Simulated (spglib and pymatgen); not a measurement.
## IrRu in P-6m2

Space group P-6m2 (No. 187); a = b = 2.725 Å, c = 4.331 Å, α = β = 90.00°, γ = 120.00°

| atom | site | symmetry | x | y | z |
|---|---|---|---|---|---|
| Ru | 1e | -6m2 | 0.6667 | 0.3333 | 0.0000 |
| Ir | 1b | -6m2 | 0.0000 | 0.0000 | 0.5000 |

Do the factor-group analysis of the Γ-point phonons.

Point group -6m2, 2 atoms in the primitive cell, 6 modes. Γ = 2E' + 2A2''. Acoustic: E' + A2''. IR active: E' + A2''. Raman active: E'. Silent: none. (Labels as in phonopy's character tables, standard setting.)

Can this crystal be polar, piezoelectric or chiral, and how many independent tensor components has it?


| Item | Result |
|---|---|
| Point group | -6m2 |
| Centre of inversion | no |
| Chiral (Sohncke) group | no |
| Spontaneous polarisation | forbidden |
| Dielectric tensor | 2 independent; non-zero ε11, ε22, ε33 |
| Piezoelectric tensor | 1 independent; non-zero d16, d21, d22 |
| Elastic tensor | 5 independent; non-zero C11, C12, C13, C22, C23, C33, C44, C55, C66 |

(Cartesian frame: a along x, b in the xy plane; Voigt indices.)

Coordinates from mp-974421 of the Materials Project (computed, not measured). By spglib and pymatgen, symprec 0.01 Å.
